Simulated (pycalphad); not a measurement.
An equivalent pycalphad script:

```python
from pycalphad import Database, equilibrium, calculate, variables as v
import numpy as np
db = Database('COST507.tdb')
comps = ['CU', 'Y', 'VA']
phases = ['BCC_A2', 'CU2Y_H', 'CU2Y_R', 'CU4Y', 'CU6Y', 'CU7Y2', 'CUY', 'FCC_A1', 'HCP_A3', 'LIQUID']
eq = equilibrium(db, comps, phases, {v.X('Y'): 0.336, v.T: np.arange(2000, 499, -75), v.P: 101325, v.N: 1}, output=['HM', 'SM'])
```

CALPHAD calculation (pycalphad, COST 507 light-alloy database (1999)), 1 atm. These are 1990s assessments: newer ones move some temperatures and phases. Phase fractions are per mole of atoms. Diffusion is slow at the low end, where real alloys seldom reach equilibrium.

Results at three of the temperatures:

```
T = 1475.00 K, P = 101325 Pa, N = 1 mol of atoms
G = -108961 J/mol, H = 25500 J/mol, S = 91.16 J/(mol K)  (SER reference)
chemical potentials (J/mol): Cu -97418, Y -131770
phase             fraction      x(Cu)       x(Y)
LIQUID              1.0000     0.6640     0.3360
```

```
T = 1250.00 K, P = 101325 Pa, N = 1 mol of atoms
G = -89080 J/mol, H = 17715 J/mol, S = 85.44 J/(mol K)  (SER reference)
chemical potentials (J/mol): Cu -78425, Y -110135
phase             fraction      x(Cu)       x(Y)
LIQUID              1.0000     0.6640     0.3360
```

```
T = 875.00 K, P = 101325 Pa, N = 1 mol of atoms
G = -61970 J/mol, H = -6098 J/mol, S = 63.85 J/(mol K)  (SER reference)
chemical potentials (J/mol): Cu -57442, Y -70918
phase             fraction      x(Cu)       x(Y)
CU2Y_R              0.9840     0.6667     0.3333
CUY                 0.0160     0.5000     0.5000
```

Changes of the phase set, refined by bisection:

| T (K) | phases above | phases below |
|---|---|---|
| 1169.7 | LIQUID | CU2Y_H + LIQUID |
| 1128.0 | CU2Y_H + LIQUID | CU2Y_R + LIQUID |
| 1112.9 | CU2Y_R + LIQUID | CU2Y_R + CUY |

Database names, with the compositions (at.%) that they take in these runs: CU2Y_R: Cu 67 Y 33; CUY: Cu 50 Y 50.
